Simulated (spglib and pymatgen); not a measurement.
Simulated powder pattern, Fe Kα, λ = 1.93735 Å (kinematic, ideal powder, no thermal factors, no anomalous dispersion; the 14 strongest lines at most, above 1 %, up to 2θ = 90°):

```
2θ (°)  I/Imax (%)
------  ----------
12.80           80
31.10           21
31.37           28
32.03           21
32.79          100
36.77           60
37.95           46
38.31           16
43.65           18
45.44           53
50.28           33
58.43           37
60.89           24
64.68           20
```

**Question.** Which structure gives this pattern?
A. CsNdCdTe3, Cmcm (No. 63), a = 4.6298 Å, b = 17.3545 Å, c = 12.1393 Å, α = β = γ = 90.00°
B. CsTbCdTe3, Cmcm (No. 63), a = 4.5604 Å, b = 17.3812 Å, c = 11.9173 Å, α = β = γ = 90.00°
C. CsTbCdSe3, Cmcm (No. 63), a = 4.3204 Å, b = 16.3867 Å, c = 11.2376 Å, α = β = γ = 90.00°
D. CsGdCdTe3, Cmcm (No. 63), a = 4.6180 Å, b = 17.0656 Å, c = 11.9736 Å, α = β = γ = 90.00°

**Answer.** B, CsTbCdTe3, Cmcm (No. 63), a = 4.5604 Å, b = 17.3812 Å, c = 11.9173 Å, α = β = γ = 90.00°

Other candidates: CsTbCdSe3, DFT-relaxed, Materials Project mp-11121; CsGdCdTe3, DFT-relaxed, Materials Project mp-1104011; CsNdCdTe3, DFT-relaxed, Materials Project mp-1103178.

Coordinates from mp-12495 of the Materials Project (computed, not measured). By spglib and pymatgen, symprec 0.01 Å.
